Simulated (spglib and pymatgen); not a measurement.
## Rb$_{3}$Mo$_{2}$Br$_{9}$ structure problem

Rb3Mo2Br9: hexagonal, a = 7.7121 Å, b = 7.7121 Å, c = 18.7997 Å, α = 90.00°, β = 90.00°, γ = 120.00°.

Q: Give the spacings of the planes (231) and (120) and the angle between them.

A: d(231) = 1.527 Å, d(120) = 2.524 Å, angle between normals 6.3°; both lie in the zone [-2 1 1].

Q: Compute d for (231) and (-1 3 0) and their interplanar angle.

A: d(231) = 1.527 Å, d(-1 3 0) = 2.524 Å, angle between normals 42.7°; both lie in the zone [-3 -1 9].

Q: Give the spacings of the planes (203) and (-2 3 3) and the angle between them.

A: d(203) = 2.947 Å, d(-2 3 3) = 2.342 Å, angle between normals 88.8°; both lie in the zone [-3 -4 2].

Coordinates from mp-29459 of the Materials Project (computed, not measured). By spglib and pymatgen, symprec 0.01 Å.
